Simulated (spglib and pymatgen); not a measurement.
**Sb2S3 structure problem**

Input:

```
Sb2S3
1.0
    3.87740     0.00000     0.00000
    0.00000    12.20111     0.00000
    0.00000     0.00000    11.21426
Sb S
8 12
Direct
  0.50000   0.71478   0.17430
  0.00000   0.28522   0.67430
  0.00000   0.60442   0.46633
  0.50000   0.39558   0.96633
  0.00000   0.78068   0.83064
  0.50000   0.21932   0.33064
  0.50000   0.88512   0.53231
  0.00000   0.11488   0.03231
  0.00000   0.62789   0.05583
  0.50000   0.37211   0.55583
  0.50000   0.54747   0.30983
  0.00000   0.45253   0.80983
  0.00000   0.78958   0.37267
  0.50000   0.21042   0.87267
  0.50000   0.87399   0.94083
  0.00000   0.12601   0.44083
  0.00000   0.94325   0.68535
  0.50000   0.05675   0.18535
  0.50000   0.69928   0.62294
  0.00000   0.30072   0.12294
```

Problem. Find the space group, the conventional cell and the occupied Wyckoff positions.

Solution. Orthorhombic, point group mm2, Pearson symbol oP20; the primitive cell holds 20 atoms. Sites, in one of the equivalent choices of origin:

Space group Pmn2₁ (No. 31); a = 3.8774 Å, b = 12.2011 Å, c = 11.2143 Å, α = 90.00°, β = 90.00°, γ = 90.00°

```csv
atom,site,symmetry,x,y,z
Sb,2a,m..,0.0000,0.2852,0.6743
Sb,2a,m..,0.0000,0.6044,0.4663
Sb,2a,m..,0.5000,0.2193,0.3306
Sb,2a,m..,0.0000,0.1149,0.0323
S,2a,m..,0.0000,0.6279,0.0558
S,2a,m..,0.0000,0.4525,0.8098
S,2a,m..,0.0000,0.7896,0.3727
S,2a,m..,0.0000,0.1260,0.4408
S,2a,m..,0.5000,0.0567,0.1854
S,2a,m..,0.0000,0.3007,0.1229
```

The structure is the DFT-relaxed one (GGA, GGA+U or r2SCAN) of Materials Project entry mp-1189633. (spglib and pymatgen; tolerance 0.01 Å.)
